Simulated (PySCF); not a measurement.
Gas-phase reaction: AlF₂OH + 2 AlOF ⇌ 2 AlF₂ + AlH + 3 O

Method: PySCF energies plus ideal-gas RRHO corrections (1 bar). † marks an energy on the PBE0/def2-TZVP geometry and frequencies; other levels use their own. CCSD(T) freezes the core. 6-31G* has spherical d functions here. Open shells (unrestricted): AlF₂ (multiplicity 2), O (multiplicity 3); the rest are closed-shell singlets. Spin-orbit splitting is ignored; it lowers the true energy and changes the entropy of O. AlF₂OH: computed as isolated molecules; such fragments, hydroxides, amides, oligomers or adducts are transient or little studied in the gas. CCSD(T) isn't extrapolated to the basis-set limit. Warning, large T1 diagnostic: AlOF (CCSD(T)/def2-SVP†, CCSD(T)/def2-TZVPP†).

```csv
level,"ΔH°(298 K), kJ"
CCSD(T)/def2-SVP†,1518
CCSD(T)/def2-TZVPP†,1650
HF/6-31G*,…
HF/def2-TZVP†,…
ωB97M-V/def2-TZVP†,…
ωB97X-V/def2-TZVP†,1674
```

**Question.** Complete the blanks.

**Answer.** 
- HF/6-31G*, ΔH°(298 K), kJ: 762
- HF/def2-TZVP†, ΔH°(298 K), kJ: 850
- ωB97M-V/def2-TZVP†, ΔH°(298 K), kJ: 1692
